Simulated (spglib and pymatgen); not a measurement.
Yb₃Ga₉Pt₂ structure problem

Given:

```yaml
crystal:
  lattice:
    - [-2.14976, 4.85736, 6.19207]
    - [2.14976, -4.85736, 6.19207]
    - [2.14976, 4.85736, -6.19207]
  atoms:
    - { symbol: Yb, position: [0.50000, 0.50000, 0.00000] }
    - { symbol: Yb, position: [0.20173, 0.20173, 0.00000] }
    - { symbol: Yb, position: [0.79827, 0.79827, 0.00000] }
    - { symbol: Ga, position: [0.64369, 0.36359, 0.28010] }
    - { symbol: Ga, position: [0.35631, 0.63641, 0.71990] }
    - { symbol: Ga, position: [0.08349, 0.36359, 0.71990] }
    - { symbol: Ga, position: [0.91651, 0.63641, 0.28010] }
    - { symbol: Ga, position: [0.52367, 0.15673, 0.36694] }
    - { symbol: Ga, position: [0.47633, 0.84327, 0.63306] }
    - { symbol: Ga, position: [0.78979, 0.15673, 0.63306] }
    - { symbol: Ga, position: [0.21021, 0.84327, 0.36694] }
    - { symbol: Ga, position: [0.00000, 0.50000, 0.50000] }
    - { symbol: Pt, position: [0.18183, 0.00000, 0.18183] }
    - { symbol: Pt, position: [0.81817, 0.00000, 0.81817] }
```

Reduce this cell to its standard setting and name the space group.

Orthorhombic, point group mmm, Pearson symbol oI28; the primitive cell holds 14 atoms. Sites, in one of the equivalent choices of origin:

Space group Immm (No. 71); a = 4.300 Å, b = 9.715 Å, c = 12.384 Å, α = β = γ = 90.00°

```
atom  site  symmetry       x       y       z
----  ----  --------  ------  ------  ------
Yb      2c       mmm  0.0000  0.0000  0.5000
Yb      4i       mm2  0.0000  0.0000  0.2017
Ga      8l       m..  0.0000  0.2801  0.3636
Ga      8l       m..  0.0000  0.3669  0.1567
Ga      2b       mmm  0.5000  0.0000  0.0000
Pt      4g       m2m  0.0000  0.1818  0.0000
```

Structure: Materials Project mp-1104517, relaxed with DFT. By spglib and pymatgen, symprec 0.01 Å.
